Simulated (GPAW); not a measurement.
# How KScS2 absorbs and reflects light, part 2 of 2

Aim: the dielectric function of KScS2, and the optical constants that follow from it.

GPAW 26.7.0; DFT, PBE, plane-wave PAW (GPAW data sets), scalar-relativistic, RPA, optical limit.

So far. Step 2 (Ground state): There is a gap, 1.79 eV on this mesh (points off the mesh can give less), so no carriers' term is needed.

**4. Dielectric function, RPA (continued)**

Some rows of df_x.csv (energy; Re and Im without local fields; Re and Im with them):

```text
0.000000, 6.475813, 0.000000, 5.683898, 0.000000
0.555532, 6.570276, 0.052917, 5.762250, 0.043848
1.143969, 6.917219, 0.133302, 6.049008, 0.109817
1.768324, 7.790429, 0.333455, 6.763658, 0.270573
2.431988, 10.581149, 2.138577, 9.003211, 1.652418
3.138794, 5.450517, 7.271418, 5.375891, 6.069589
3.893091, 5.306811, 3.453145, 4.661330, 3.052109
4.699832, 4.052349, 7.641161, 3.917465, 6.412674
5.564682, 1.343222, 6.002372, 1.600228, 5.562887
6.494155, 0.044180, 3.487551, -0.226025, 3.250411
7.495775, 1.377873, 4.101617, 1.148601, 3.601304
8.578281, 0.612570, 2.757516, 0.235857, 2.270524
9.751884, 0.247504, 3.053842, 0.357721, 2.076834
11.028587, 0.151241, 2.320873, 0.401441, 1.613478
12.422601, -0.254502, 2.016358, 0.440779, 1.579351
13.950874, -0.236304, 1.024525, 0.144415, 1.137931
15.633783, 0.208718, 0.653623, 0.364058, 0.714742
17.496047, 0.708575, 0.657178, 0.586866, 0.751820
19.567954, 0.489999, 0.613170, 0.293714, 0.659368
```

The Im ε has structure finer than the step of the table below, so its rows give means over 1 eV, whole bins alone (the curve runs from 0 to 21.9 eV). Peaks (eV: height): E ∥ x 3.0: 6.16, 4.7: 6.42, 7.6: 3.62; E ∥ z 7.9: 5.31.

Values under the direct gap are tails of Lorentzian lines. Im ε against photon energy; means over each step:

```csv
photon energy (eV),E ∥ x,E ∥ z
1,0.0962,0.0262
2,0.624,0.0971
3,5.12,0.882
4,4.00,1.26
5,5.89,2.31
6,4.83,3.26
7,2.89,3.85
8,3.11,4.72
9,2.32,3.60
10,2.00,2.21
11,1.61,1.84
12,1.51,1.58
13,1.44,1.46
14,1.16,1.74
15,0.871,1.19
16,0.676,1.09
17,0.720,0.937
18,0.774,0.842
19,0.838,0.778
20,0.529,0.675
21,0.442,0.582
```

The Re ε by photon energy:

```csv
photon energy (eV),E ∥ x,E ∥ z
0,5.68,3.90
1,5.95,3.98
2,7.26,4.29
3,6.49,4.90
4,5.17,4.58
5,2.46,4.73
6,0.637,4.16
7,0.942,2.96
8,0.426,1.63
9,0.486,-0.0803
10,0.229,0.0631
11,0.403,0.399
12,0.440,0.408
13,0.266,0.841
14,0.159,0.260
15,0.151,0.266
16,0.424,0.256
17,0.618,0.392
18,0.681,0.335
19,0.445,0.383
20,0.390,0.420
21,0.526,0.297
```

The refractive index n and extinction k by photon energy:

```csv
photon energy (eV),"n, E ∥ x","k, E ∥ x","n, E ∥ z","k, E ∥ z"
0,2.38,0,1.97,0
1,2.44,0.0185,1.99,0.00633
2,2.70,0.0776,2.07,0.0198
3,2.78,1.11,2.22,0.230
4,2.37,0.687,2.16,0.252
5,2.09,1.38,2.23,0.492
6,1.68,1.47,2.19,0.809
7,1.37,0.972,1.99,1.00
8,1.37,1.20,1.87,1.36
9,1.20,0.982,1.28,1.31
10,1.09,0.978,1.05,1.02
11,1.02,0.792,1.07,0.858
12,0.986,0.729,1.01,0.789
13,0.925,0.768,1.10,0.612
14,0.799,0.693,1.03,0.897
15,0.709,0.592,0.841,0.664
16,0.781,0.432,0.848,0.681
17,0.885,0.407,0.837,0.556
18,0.918,0.404,0.784,0.528
19,0.841,0.513,0.806,0.517
20,0.713,0.343,0.778,0.431
21,0.779,0.285,0.687,0.419
```

The reflectivity at normal incidence has structure finer than the step of the table below, so its rows give means over 1 eV, whole bins alone (the curve runs from 0 to 21.9 eV). Peaks (eV: height): E ∥ x 2.9: 29.2, 6.3: 30.0, 8.2: 24.1, 19.4: 9.56; E ∥ z 8.8: 28.0, 14.1: 17.3.

Table of reflectivity at normal incidence by photon energy; means over each step:

```csv
photon energy (eV),E ∥ x (%),E ∥ z (%)
1,17.6,11.1
2,21.6,12.3
3,27.1,14.3
4,21.4,14.5
5,27.1,16.7
6,28.3,18.4
7,18.4,19.5
8,22.2,24.3
9,17.8,26.2
10,17.5,20.1
11,14.0,14.8
12,12.5,13.2
13,13.8,9.52
14,13.5,15.5
15,12.2,12.7
16,6.85,12.0
17,4.92,9.54
18,5.06,9.48
19,8.02,8.56
20,6.95,7.66
21,4.02,8.80
```

Values under the direct gap are tails of Lorentzian lines. Table of Im ε, E ∥ x by photon energy; read off at these points:

```csv
photon energy (eV),without local fields,with local fields
0.00,0,0
0.50,0.0471,0.0391
1.00,0.109,0.0901
1.50,0.219,0.179
2.00,0.521,0.418
2.50,2.87,2.21
2.94,7.68,6.16
3.00,7.58,6.15
3.50,5.10,4.71
4.00,3.74,3.26
4.50,7.22,5.96
4.65,7.66,6.40
4.75,7.61,6.42
5.00,6.63,5.76
5.50,6.17,5.65
6.00,5.15,4.94
6.50,3.46,3.23
7.00,3.02,2.67
7.50,4.10,3.60
8.00,3.78,3.30
8.50,2.83,2.37
9.00,3.15,2.36
9.50,3.10,2.17
10.00,2.94,2.13
10.50,2.26,1.72
11.00,2.32,1.61
11.50,2.18,1.59
12.00,2.01,1.44
12.50,1.94,1.58
13.00,1.63,1.42
13.50,1.31,1.32
14.00,1.01,1.11
14.50,0.861,1.09
15.00,0.719,0.840
15.50,0.680,0.726
16.00,0.579,0.675
16.50,0.575,0.642
17.00,0.621,0.721
17.50,0.658,0.751
18.00,0.911,0.742
18.50,0.955,0.884
19.00,0.935,0.863
19.50,0.645,0.693
20.00,0.752,0.488
20.50,0.866,0.472
21.00,0.908,0.444
21.50,0.910,0.421
```

At chosen wavelengths:

```csv
wavelength (nm),n x,k x,R (%) x,1/α x,n z,k z,R (%) z,1/α z
800,2.54,0.038,18.9,1.7 µm,2.03,0.012,11.5,5.5 µm
633,2.68,0.072,20.8,702 nm,2.07,0.019,12.1,2.7 µm
532,2.92,0.185,24.2,229 nm,2.13,0.034,13.0,1.2 µm
450,3.09,0.793,28.8,45 nm,2.22,0.130,14.6,276 nm
365,2.31,1.105,24.1,26 nm,2.14,0.266,13.9,109 nm
308,2.40,0.697,20.3,35 nm,2.16,0.253,14.1,97 nm
193,1.29,1.407,28.6,11 nm,2.13,0.851,19.0,18 nm
```

Below the direct gap, k and the depth come from the tails of the Lorentzian lines, not from transitions.

Rows near the edge hang on the gap, which this functional as a rule makes too small, and phonon-assisted absorption is left out.

At 1064 nm the birefringence n(z) − n(x) is -0.460: the crystal is uniaxial negative at this level.

**5. Summary of results**

* electronic dielectric constant ε∞, mean over x, y and z (by symmetry where fewer were run) (RPA): 5.09
* main peak of Im epsilon, first axis: 4.73 eV

**Reading.** At this level (PBE, RPA) KScS2 has a mean ε∞ = 5.09 and n = 2.42 at 1550 nm (E ∥ x), and Im ε peaks at 4.7 eV (E ∥ x). On the mesh the gap is 1.75 eV and the least direct gap 2.47 eV, so on this mesh the band edges lie at different points. Local fields change the static value along x from 6.48 to 5.68 (-12 %). Distinct maxima of Im ε, read by a parabola through the highest points, lie at 2.96 eV (6.2), 4.73 eV (6.4), 5.47 eV (5.7) and 7.54 eV (3.6) for E ∥ x. The static values by axis are 5.68 (x), 3.90 (z). At 1064 nm the birefringence n(z) − n(x) is -0.460: the crystal is uniaxial negative at this level. Excitons and phonon-assisted transitions are missing; PBE gaps are as a rule too small, which pulls the onset down and ε∞ up. The sum runs over mesh points, so small or evenly spaced maxima can still be ripples of the mesh. In this version of GPAW the matrix elements of the optical limit are incomplete, which can lower ε − 1 by up to a tenth where first-row anions or d states rule, and shift it by more in d metals.

Wall times in the study that this comes from, which may hold more runs than are used here (GPAW, PBE, KScS2, 4 atoms, cutoff 500 eV), all on 1 thread of Arm Neoverse V1, shared host:

| run | k-mesh | local-field cutoff | wall time |
| --- | --- | --- | --- |
| SCF | 7×7×7 | – | 2.2 min |
| states at fixed density | 10×10×10 | – | 22 min |
| dielectric function | 10×10×10 | 60 eV | 4 min |

Each time is that of one step. Some steps read the files of earlier runs, which need not all be listed here.

[Machine, clock and banner lines and Python warnings are left out of the logs.]

[Logs are printed without paths, hosts, clocks, repeated set-up lines and the standing remarks that a program may print on its own settings, such as how far it seeks lower states.]

[Hosts, paths, dates, database ids (printed as entryN), source tags and the programs' standing remarks are cut or masked in the printed files.]
